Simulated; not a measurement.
Potential energy curve for PH, triplet.

Method: FIC MRCISD+Q on CASSCF(6,5)/cc-pVTZ, frozen core.

Question: Relative to R = 1.43 Å, what are the energies at R = 1.06, 1.22, 1.54, 1.64 Å?

Answer: 257.2 kJ/mol at 1.06 Å, 62.2 kJ/mol at 1.22 Å, 9.9 kJ/mol at 1.54 Å, 30.5 kJ/mol at 1.64 Å.

The scan ran from 1.06 to 5.61 Å; beyond the distances shown one of the unrestricted levels run for this scan, shown here or not, changes its spin distribution in one step.
